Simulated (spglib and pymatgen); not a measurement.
The cell below is in an arbitrary setting: basis, origin, orientation and order of atoms are not standard.

```yaml
crystal:
  lattice:
    - [-7.43455, 3.98837, 15.47438]
    - [0.00000, -3.98837, 0.00000]
    - [0.00000, -3.98837, 15.47438]
  atoms:
    - { symbol: S, position: [0.35677, 0.71011, 0.22006] }
    - { symbol: S, position: [0.99495, 0.65923, 0.90912] }
    - { symbol: S, position: [0.13010, 0.47076, 0.23274] }
    - { symbol: S, position: [0.65275, 0.36473, 0.36142] }
    - { symbol: S, position: [0.37942, 0.96940, 0.48342] }
    - { symbol: S, position: [0.49495, 0.37637, 0.69198] }
    - { symbol: S, position: [0.01457, 0.41561, 0.67236] }
    - { symbol: S, position: [0.85677, 0.77277, 0.65740] }
    - { symbol: S, position: [0.15275, 0.30207, 0.92408] }
    - { symbol: S, position: [0.63010, 0.10544, 0.09806] }
    - { symbol: S, position: [0.51457, 0.69847, 0.88950] }
    - { symbol: S, position: [0.87942, 0.60408, 0.34874] }
    - { symbol: Sm, position: [0.73929, 0.71274, 0.59995] }
    - { symbol: Sm, position: [0.23929, 0.30022, 0.51247] }
    - { symbol: Sm, position: [0.77023, 0.77462, 0.06901] }
    - { symbol: Sm, position: [0.64810, 0.77845, 0.94305] }
    - { symbol: Sm, position: [0.86142, 0.20509, 0.22973] }
    - { symbol: Sm, position: [0.27023, 0.36210, 0.98153] }
    - { symbol: Sm, position: [0.14810, 0.86975, 0.35175] }
    - { symbol: Sm, position: [0.36142, 0.29639, 0.63843] }
```

Determine the space group and list the independent atoms.

Orthorhombic, point group mmm, Pearson symbol oP20; the primitive cell holds 20 atoms. Sites, in one of the equivalent choices of origin:

Space group Pnma (No. 62); a = 7.4345 Å, b = 3.9884 Å, c = 15.4744 Å, α = β = γ = 90.00°

| atom | site | symmetry | x | y | z |
|---|---|---|---|---|---|
| Sm | 4c | .m. | 0.1433 | 0.2500 | 0.7956 |
| Sm | 4c | .m. | 0.2655 | 0.2500 | 0.0437 |
| S | 4c | .m. | 0.3747 | 0.2500 | 0.4327 |
| S | 4c | .m. | 0.1480 | 0.2500 | 0.2187 |
| S | 4c | .m. | 0.0098 | 0.2500 | 0.6086 |

The structure is the DFT-relaxed one (GGA, GGA+U or r2SCAN) of Materials Project entry mp-1403. Analysis: spglib and pymatgen, 0.01 Å.
